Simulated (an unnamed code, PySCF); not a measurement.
Reaction (SMILES): COB(F)F [difluoro(methoxy)borane] -> [O]B(F)F + [CH3] (CH3) (the C-O bond at the site shown breaks; other sites are not compared here)
Structures are relaxed separately at B3LYP-D3(BJ)/def2-TZVP in the unnamed code, one conformer each, not searched for the lowest. Frequencies are from the unnamed code or PySCF.

Wanted: bond dissociation energy (enthalpy at 298 K, with B3LYP-D3(BJ) rigid-rotor harmonic-oscillator terms), in kcal/mol. Correlated levels leave the core frozen unless marked. Open shells are spin-unrestricted. Spin-orbit coupling is left out. Non-relativistic. CBS marks a two-point X^-3 extrapolation of the correlation energy; Hartree-Fock from the larger set.

```
level                                program  bond dissociation energy (kcal/mol)
----------------------------  --------------  -----------------------------------
r2SCAN/def2-TZVPD                    unnamed                                 87.7
B3LYP-D4/def2-TZVPD          unnamed + dftd4                                 91.1
PBE0-D4/def2-TZVPD           unnamed + dftd4                                  ___
BHLYP-D3(BJ)/def2-TZVPD      unnamed + dftd3                                  ___
wB97X-V/def2-TZVPD                   unnamed                                  ___
B2GP-PLYP-D3(BJ)/def2-TZVPD  unnamed + dftd3                                 94.1
B2PLYP-D3(BJ)/def2-TZVPD     unnamed + dftd3                                 93.5
SCS-MP2/6-31G*                       unnamed                                 94.2
CCSD/aug-cc-pVDZ                     unnamed                                  ___
CCSD(T)/CBS(cc-pVTZ,cc-pVQZ)         unnamed                                 96.6
```

Problem. Fill in the missing entries.

Solution. 
- PBE0-D4/def2-TZVPD, bond dissociation energy (kcal/mol): 93.0
- BHLYP-D3(BJ)/def2-TZVPD, bond dissociation energy (kcal/mol): 86.6
- wB97X-V/def2-TZVPD, bond dissociation energy (kcal/mol): 95.7
- CCSD/aug-cc-pVDZ, bond dissociation energy (kcal/mol): 88.8
